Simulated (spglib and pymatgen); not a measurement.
Na₂FeNiF₇ in Imm2

Space group Imm2 (No. 44); a = 7.302 Å, b = 10.432 Å, c = 7.565 Å, α = β = γ = 90.00°

```
atom  site  symmetry       x       y       z
----  ----  --------  ------  ------  ------
Na      4c       .m.  0.2496  0.0000  0.5101
Na      4d       m..  0.0000  0.2463  0.2509
Fe      4d       m..  0.0000  0.2501  0.7522
Ni      4c       .m.  0.2505  0.0000  0.0018
F       8e         1  0.3005  0.3656  0.3160
F       4d       m..  0.0000  0.1573  0.5232
F       2b       mm2  0.0000  0.5000  0.3991
F       8e         1  0.3010  0.1347  0.1869
F       4d       m..  0.5000  0.1587  0.4820
F       2a       mm2  0.0000  0.0000  0.1033
```

### Question
Do the factor-group analysis of the Γ-point phonons.

### Answer
Point group mm2, 22 atoms in the primitive cell, 66 modes. Γ = 20A1 + 12A2 + 16B1 + 18B2. Acoustic: A1 + B1 + B2. IR active: 19A1 + 15B1 + 17B2. Raman active: 19A1 + 12A2 + 15B1 + 17B2. Silent: none. (Labels as in phonopy's character tables, standard setting.)…

Structure: Materials Project mp-561395, relaxed with DFT. Analysis: spglib and pymatgen, 0.01 Å.
